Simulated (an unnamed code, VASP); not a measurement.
# Ti2W2SN2O3 (Ti2NOS MXene under W2NO2 MXene, AB): VASP beside the unnamed code

One calculation is typed for both programs; each brings its own data sets. How far apart do they land? Of the first pair: The structure shown is the start of the unnamed-code relaxation below; VASP solves that cell, so the two are compared at the walk's first step.

Program: the unnamed code. Level of theory: plane waves, with VASP 6.6.1 beside it; PBE with D3(BJ). Results are calculated unless marked as measured.

## 1. Starting point

The cell holds 10 atoms: 1 S, 2 Ti, 2 N, 3 O and 2 W. Cell: a = 3.041 Å, b = 3.041 Å, c = 49.765 Å, α = 90.0°, β = 90.0°, γ = 120.0°. Vacuum lies along c. The height across the vacuum is the one that the program set for its solve, not the one typed.

As a file:

```
S Ti N O W
1.0
     3.04132    0.00000    0.00000
    -1.52066    2.63386    0.00000
     0.00000    0.00000   49.76532
S Ti N O W
1 2 2 3 2
Direct
  0.33333 0.66667 0.18085
  0.66667 0.33333 0.21647
  0.33333 0.66667 0.26450
  0.00000 0.00000 0.24048
  0.33333 0.66667 0.39393
  0.66667 0.33333 0.28786
  0.66667 0.33333 0.34614
  0.00000 0.00000 0.44173
  0.00000 0.00000 0.36972
  0.66667 0.33333 0.41815
```

## 2. The unnamed code: relaxation, PBE with D3(BJ)

The unnamed code runs on its default PAW (the set named soft_2) files.

The two programs are compared at the cell with which this relaxation starts, whose forces are those of its first step.

File input.yaml:

```yaml
crystal:
  lattice:
    - [3.041324, 0.0, 0.0]
    - [-1.520662, 2.6338638451, 0.0]
    - [0.0, 0.0, 30.9826598051]
  atoms:
    - { symbol: S, position: [0.3333333333, 0.6666666667, 0.2904850667] }
    - { symbol: Ti, position: [0.6666666667, 0.3333333333, 0.3476998439] }
    - { symbol: "N", position: [0.0, 0.0, 0.3862717457] }
    - { symbol: Ti, position: [0.3333333333, 0.6666666667, 0.4248436475] }
    - { symbol: O, position: [0.6666666667, 0.3333333333, 0.4623762726] }
    - { symbol: O, position: [0.6666666667, 0.3333333333, 0.5559770164] }
    - { symbol: W, position: [0.0, 0.0, 0.5938535511] }
    - { symbol: "N", position: [0.3333333333, 0.6666666667, 0.6327459748] }
    - { symbol: W, position: [0.6666666667, 0.3333333333, 0.6716383986] }
    - { symbol: O, position: [0.0, 0.0, 0.7095149333] }
  periodic: [true, true, false]
kpoints:
  mp_grid: { grid: [12, 12, 1] }
hamiltonian:
  xc: pbe
  dispersion: d3bj
scf:
  occupations: { method: fermi_dirac, width: 0.05 }
  convergence: { dr2_threshold: 1.0e-09 }
relax:
  f_tol: 0.004
  max_steps: 90
  cell: {}
output:
  write_potential: true
  write_density: true
  volumetric_format: npy
```

Run with:

```sh
$ dft run input.yaml --threads 4 --pin off --max-ram 6144MiB --backend cpu --events-out ev --progress --plain --runs-dir out
```

Numbers of over 12 decimals in the logs are rounded to 6 here.

What it wrote:

```text
Warning: crystal.periodic: the lattice vector that does not repeat stood 0.000° off the slab's normal, 30.983 Å along it as the deck builds it. The run solves the slab on a vector along the normal, 49.765 Å long, with every atom where it was (on the deck's vector they left 18.00 Å outside them, and the widest stretch free of ions among them is 2.90 Å). A fractional position that the run reports is one of the run's ce [...]
Warning: relax.cell: scf.convergence.dr2_threshold = 1e-9 eV is looser than the 1.89321275984e-10 eV advised for a relaxation that steers and ends on the stress (1e-10 eV for each atom of the cell: 10, times the square of relax.cell.stress_2d_tol = 0.05 N/m over 23.0 Å (the atoms' height at the walk's start and 5 Å past either face), 2.176e-2 GPa, over a crystal's default 0.05). What an SCF threshold leaves in a stress goes as its square root, and in the free energy as the threshold itself, and one threshold admits the most on a small cell: [figures from the program's tests cut] Set scf.convergence.dr2_threshold to 1.89321275984e-10 eV or tighter. [rest of the remark cut]
crystal.periodic: the lattice vector that does not repeat stood 0.000° off the slab's normal, 30.983 Å along it as the deck builds it. The run solves the slab on a vector along the normal, 49.765 Å long, with every atom where it was (on the deck's vector they left 18.00 Å outside them, and the widest stretch free of ions among them is 2.90 Å). A fractional position that the run reports is one of the run's cell, which [...]
Engine: dft, aarch64-unknown-linux-gnu
Pseudopotentials: kind: paw
[...]
SCF iter   3: F=—  HF=-29150.542767 eV  |F-HF|=—  |Δ(HF+E_count)|=   3.39e-6  Δρ=1.60e-6  dr2=1.27e-8  ethr=6.60e-11  ⟨swp⟩=3.0  Hψ=1879  notcnv=0
SCF iter   4: F=—  HF=-29150.542769 eV  |F-HF|=—  |Δ(HF+E_count)|=   1.94e-6  Δρ=6.63e-7  dr2=1.59e-9  ethr=1.48e-11  ⟨swp⟩=3.6  Hψ=2114  notcnv=0
SCF iter   5: F=-29150.542770 eV  HF=-29150.542770 eV  |F-HF|=1.95e-7  |Δ(HF+E_count)|=   1.28e-6  Δρ=2.64e-7  dr2=4.17e-10  ethr=1.16e-12  ⟨swp⟩=21.4  Hψ=10731  notcnv=0
SCF 15 converged in 5 iterations: F = -29150.542770 eV  dr2 = 4.17e-10
relax step  15: F+E_penalty+E_count = -29150.54277009 eV  Δ(F+E_penalty+E_count) = -6.687e-4 eV  max|allowed force component| = 4.408e-4 eV/Å  Δτ_max = 0.0000 Å  P = +0.005 N/m  Ω = 419.878 Å³  fix = [c, alpha, beta]  reactions: c +0.000 N/m  stress off target by 5.36e-3 N/m on what of the cell is left free  SCF on the basis re-selected at this cell (its energy is not comparable with the rows above)  (5 SCF iters)
basis re-selected at this cell: Δ(F+E_penalty+E_count) = -6.687e-4 eV, ΔP = +0.006 N/m vs the last step (what re-selecting the basis moved, of the pressure what is left beyond the Pulay correction that the steps carried, after the strain that the cell walked since its last selection, with what the two solves' SCF thresholds leave and, on support functions, any second-order correction that the steps lacked; it is no m [...]
WARN: The output density's exchange-correlation potential varies sharply where the density is thin. Do not read a vacuum level from v_tot or v_xc, or from such a field of the output density. On a cell that repeats whose density bears no net charge and no dipole along the vacuum's axis use v_es (v_loc + v_h of the components); under efield.dipole_correction with no amplitude use v_es + v_field, which holds any externa [...]
SCF converged after 5 iterations
Free energy (F): -29150.542770 eV
Harris-Foulkes:  -29150.542770 eV  (|F-HF|=1.95e-7)
Internal energy: -29150.499656 eV  (E = F + TS)
E sigma→0 (E₀):  -29150.521213 eV
Entropy (-TS):   -0.043114 eV (-4.311 meV/atom)
Fermi energy:    -5.558405 eV
--- Per-component energies (eV) ---
  E_band       = -2304.572931
  E_kinetic    = 2349.099079
  E_local      = -634108.564936  (includes V_loc(G=0)·N_el)
  E_nonlocal   = 275.333341
  E_hartree    = 315583.318899
  E_xc         = -1171.386724
  E_vxc        = -1249.508635  (∫ρ·V_xc dr)
  E_paw        = -20546.401503  (= ΣΔE_a)
  E_vpaw       = -737.580273  (= ΣTr[D̂ρ^β])
  E_aug_tail   = 0.007656  (compensation charges beyond the density's cutoff)
  E_ewald      = 308470.959774
  E_disp       = -2.865241  (pairwise vdW)
  E_smearing   = -0.043114  (= −TS)
  E_closure    = 0.000000  (closes the sum)
  Σ components = -29150.542770   (vs F -29150.542770, Δ=0.00e0)
--- Forces (eV/Å), atoms counted from 1 ---
  atom   1  S      0.00000000    -0.00000000    -0.00001133
  atom   2  Ti     0.00000000     0.00000000     0.00020023
  atom   3  N     -0.00000000     0.00000000    -0.00018600
  atom   4  Ti     0.00000000     0.00000000     0.00044160
  atom   5  O      0.00000000     0.00000000    -0.00023618
  atom   6  O      0.00000000    -0.00000000     0.00008319
  atom   7  W     -0.00000000    -0.00000000    -0.00035189
  atom   8  N      0.00000000     0.00000000    -0.00003127
  atom   9  W      0.00000000     0.00000000    -0.00000882
  atom  10  O     -0.00000000     0.00000000     0.00010870
  max |Σ_I F_I| component: 8.23e-6 eV/Å
--- 2D stress c σ (N/m, compression-positive) ---
        0.005364       0.000000      -0.000000
        0.000000       0.005364      -0.000000
       -0.000000      -0.000000       0.000000
  P = ½ c Tr σ = 0.0054 N/m
--- Band table (eV; the first three rows and the last of 19) ---
  k-point 0: bands = ["-81.1781", "-81.0924", "-63.8468", "-62.8280", "-45.8405", "-45.3634", "-45.3634", "-45.2163", "-45.2163", "-45.1021", "-40.1311", "-39.9340", "-39.9340", "-39.1033", "-38.9760", "-38.9760", "-26.1659", "-25.4876", "-24.5954", "-22.9886", "-20.9890", "-18.9652", "-15.1643", "-14.5467", "-14.5467", "-11.9417", "-11.5969", "-11.5969", "-11.0983", "-11.0515", "-11.0515", "-9.8544", "-9.4591", "-9.4591", "-9.3421", "-8.8809", "-8.8809", "-8.4804", "-8.4804", "-7.6836", "-6.5269", "-5.7897", "-5.7897", "-5.5358", "-5.5358", "-4.9723", "-4.6980", "-4.6980", "-4.4383", "-4.2989", "-4.2989", "-3.7509", "-3.0484"]
  k-point 1: bands = ["-81.1752", "-81.0920", "-63.8440", "-62.8254", "-45.8319", "-45.4123", "-45.3772", "-45.2419", "-45.2170", "-45.0916", "-40.1256", "-39.9601", "-39.9391", "-39.0991", "-38.9976", "-38.9807", "-26.0596", "-25.4535", "-24.5543", "-23.0719", "-20.9478", "-18.9058", "-15.0699", "-14.4923", "-14.4610", "-11.9042", "-11.8003", "-11.5446", "-11.1525", "-10.9964", "-10.9031", "-10.1390", "-9.8753", "-9.7069", "-9.3042", "-9.0981", "-8.9306", "-8.1571", "-8.0154", "-7.6394", "-6.5602", "-6.3942", "-6.1750", "-5.4297", "-5.1323", "-4.7800", "-4.6113", "-4.5506", "-4.3464", "-4.2617", "-4.2447", "-3.6666", "-3.2321"]
  k-point 2: bands = ["-81.1669", "-81.0913", "-63.8364", "-62.8183", "-45.8138", "-45.5284", "-45.4124", "-45.3052", "-45.2212", "-45.0798", "-40.1110", "-40.0298", "-39.9531", "-39.0881", "-39.0560", "-38.9936", "-25.7820", "-25.3677", "-24.4479", "-23.2621", "-20.8351", "-18.7222", "-14.8264", "-14.3687", "-14.2394", "-12.2505", "-11.6984", "-11.4438", "-11.1938", "-11.0991", "-10.8489", "-10.5508", "-10.3719", "-9.9772", "-9.3426", "-9.0878", "-9.0748", "-8.1482", "-8.0386", "-7.3493", "-6.9860", "-6.5233", "-6.3468", "-5.6562", "-4.8418", "-4.4789", "-4.3655", "-4.3012", "-4.1653", "-4.0295", "-3.9532", "-3.4997", "-3.3240"]
  k-point 18: bands = ["-81.1084", "-81.1069", "-63.8000", "-62.7845", "-45.8154", "-45.7914", "-45.7903", "-45.4324", "-45.2047", "-45.2044", "-40.2202", "-40.1574", "-40.0360", "-39.1995", "-39.1851", "-39.0373", "-25.0502", "-25.0057", "-24.0561", "-23.2265", "-20.2426", "-17.2583", "-14.4578", "-14.4538", "-13.0345", "-12.5852", "-12.0081", "-11.4822", "-11.3219", "-11.1069", "-10.9050", "-10.8911", "-10.6012", "-10.5935", "-10.3795", "-9.7072", "-9.6941", "-9.3377", "-8.8891", "-8.2403", "-6.7554", "-6.7389", "-6.5113", "-4.8954", "-4.8180", "-4.1086", "-3.7919", "-3.7669", "-3.6791", "-3.3471", "-3.3286", "-3.1964", "-2.4633"]
  the weakly bound empty levels are not read free of the cell's end (no_gap_told)
--- Relaxed structure (13 steps of the walk, 12 accepted, 2 SCFs on fresh bases) ---
  F+E_penalty+E_count = -29150.54277009 eV   max|allowed force component| = 4.408e-4 eV/Å   (the final SCF, on the basis selected at the relaxed cell)
  cell:  # Å, volume = 419.8776 Å³
    - [3.121279, 0, 0]
    - [-1.560640, 2.703107, 0]
    - [0, 0, 49.765320]
  atoms:
    - { symbol: S, position: [0.333333, 0.666667, 0.190329] }
    - { symbol: Ti, position: [0.666667, 0.333333, 0.221440] }
    - { symbol: N, position: [1.1199148184402284e-17, 5.551115123045003e-18, 0.245300] }
    - { symbol: Ti, position: [0.333333, 0.666667, 0.270061] }
    - { symbol: O, position: [0.666667, 0.333333, 0.287674] }
    - { symbol: O, position: [0.666667, 0.333333, 0.346521] }
    - { symbol: W, position: [3.1761231014749942e-18, 5.551115123044908e-18, 0.367910] }
    - { symbol: N, position: [0.333333, 0.666667, 0.389000] }
    - { symbol: W, position: [0.666667, 0.333333, 0.410033] }
    - { symbol: O, position: [-6.951489385259658e-18, 5.5511151230449e-18, 0.431556] }
```

Wall time 3.7 min (4 threads of Arm Neoverse V2, shared host).

(Part 1 of 2 ends here.)

[Lines on the potential files, build, host, timing and source positions are cut from VASP's logs without a mark.]

[Logs are printed without paths, hosts, clocks, repeated set-up lines and the standing remarks that a program may print on its own settings, such as how far it seeks lower states.]

[Hosts, paths, dates, database ids (printed as entryN), source tags and the programs' standing remarks are cut or masked in the printed files.]

[VASP runs that did not converge can be left out without a line of their own.]
